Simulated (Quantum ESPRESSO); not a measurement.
**NaLi2BrO (changed cell): field gradients at the nuclei**

```xyz
5
Lattice="4.7382 0.0000 0.0000 0.0000 3.9887 0.0000 0.0000 0.0000 3.9887" Properties=species:S:1:pos:R:3 pbc="T T T"
Na     2.3691     0.0000     0.0000
Li     0.0000     1.9943     0.0000
Li     0.0000     0.0000     1.9943
Br     2.3691     1.9943     1.9943
O      0.0000     0.0000     0.0000
```
The cell was made here from a computed Materials Project entry: one of 3 Li replaced by Na, cell and atoms relaxed (PBE without dispersion, pw.x of a modified build of Quantum ESPRESSO, symmetry kept). The parent is Li3BrO in Pm-3m; whether this form has been observed was not checked. The swapped cell is a model, not a known phase. Stability against distortions was not tested.

Principal values are ordered |Vxx| ≤ |Vyy| ≤ |Vzz|, η = (Vxx − Vyy)/Vzz, and C_Q = eQVzz/h is given by its size. Cores are frozen. Against all-electron runs on small test molecules, this scheme's |Vzz| missed by +6 % on Li, −5 % on Br, −2 to +6 % on O. Na had no test against all-electron runs. Static lattice: thermal averaging is not included.

Quadrupole moments taken as inputs (sizes, barn, from the tables of PySCF and pymatgen): ²³Na 0.104, ⁷Li 0.0401, ⁷⁹Br 0.313, ¹⁷O 0.0256.

Q: What do the calculations give at each independent site (field gradients by a PBE PAW density (pw.x of Quantum ESPRESSO, JTH datasets) with the all-electron reconstruction of Petrilli and co-workers, 30 Ha, k-mesh 6×6×6 through Γ)?

A: 
```json
[
 {"site": "Na (atom 1)", "site symmetry": "4/mmm", "Vzz (10²¹ V/m²)": "-2.35", "η_Q": "0.00", "∣C_Q∣ (MHz)": "5.91 (²³Na)"},
 {"site": "Li (atoms 2, 3)", "site symmetry": "mmm", "Vzz (10²¹ V/m²)": "-0.69", "η_Q": "0.07", "∣C_Q∣ (MHz)": "0.66 (⁷Li)"},
 {"site": "Br (atom 4)", "site symmetry": "4/mmm", "Vzz (10²¹ V/m²)": "5.36", "η_Q": "0.00", "∣C_Q∣ (MHz)": "40.6 (⁷⁹Br)"},
 {"site": "O (atom 5)", "site symmetry": "4/mmm", "Vzz (10²¹ V/m²)": "-1.14", "η_Q": "0.00", "∣C_Q∣ (MHz)": "0.71 (¹⁷O)"}
]
```
